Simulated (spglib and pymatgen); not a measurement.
```cif
data_Rh16Yb8
_chemical_formula_sum 'Yb8 Rh16'
_space_group_name_H-M_alt 'Fd-3m :1'
_space_group_IT_number 227
_space_group_name_Hall 'F 4d 2 3 -1d'
_cell_length_a 7.50091
_cell_length_b 7.50091
_cell_length_c 7.50091
_cell_angle_alpha 90.000
_cell_angle_beta 90.000
_cell_angle_gamma 90.000
loop_
_atom_site_label
_atom_site_type_symbol
_atom_site_symmetry_multiplicity
_atom_site_Wyckoff_symbol
_atom_site_fract_x
_atom_site_fract_y
_atom_site_fract_z
_atom_site_occupancy
Yb1 Yb 8 a 0.00000 0.00000 0.00000 1
Rh1 Rh 16 d 0.62500 0.62500 0.62500 1
```

### Question
Compute the powder pattern for neutron radiation (λ = 1.5401 Å).

### Answer
Simulated powder pattern, neutron, λ = 1.5401 Å (kinematic, ideal powder, no thermal factors, coherent scattering alone; the 30 strongest lines at most, above 1 %, up to 2θ = 90°):

```csv
2θ (°),d (Å),I/Imax (%),hkl
20.48,4.331,4.6,(111)
33.76,2.652,49,(220)
39.81,2.262,100,(311)
41.66,2.165,20,(222)
53.17,1.721,2.4,(331)
60.39,1.531,36,(422)
64.48,1.444,60,(511)+(333)
71.00,1.326,54,(440)
74.80,1.268,2.9,(531)
80.98,1.186,24,(620)
84.63,1.144,33,(533)
85.84,1.131,21,(622)
```

The structure is the DFT-relaxed one (GGA, GGA+U or r2SCAN) of Materials Project entry mp-2235. Worked out with spglib and pymatgen to 0.01 Å.
